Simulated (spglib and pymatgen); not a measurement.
**Zn₃Ni: a form to analyse**

The cell below is in an arbitrary setting: basis, origin, orientation and order of atoms are not standard.

```xyz
4
Lattice="-0.9165 2.9456 1.8810 -7.0061 -0.0617 -3.3172 3.3386 -2.4880 2.0528" Properties=species:S:1:pos:R:3 pbc="T T T"
Ni    -4.6189     1.3260    -0.2281
Zn    -1.1159     1.3569     1.4304
Zn    -2.4091    -0.1313    -0.3393
Zn    -5.9122    -0.1622    -1.9979
```

Task: Determine the space group and list the independent atoms.

Result: Tetragonal, point group 4/mmm, Pearson symbol tI8; the primitive cell holds 4 atoms. Sites, in one of the equivalent choices of origin:

Space group I4/mmm (No. 139); a = b = 3.613 Å, c = 7.752 Å, α = β = γ = 90.00°

```
atom  site  symmetry       x       y       z
----  ----  --------  ------  ------  ------
Zn      4d      -4m2  0.0000  0.5000  0.2500
Zn      2b     4/mmm  0.0000  0.0000  0.5000
Ni      2a     4/mmm  0.0000  0.0000  0.0000
```

Coordinates from mp-971941 of the Materials Project (computed, not measured). Analysis: spglib and pymatgen, 0.01 Å.
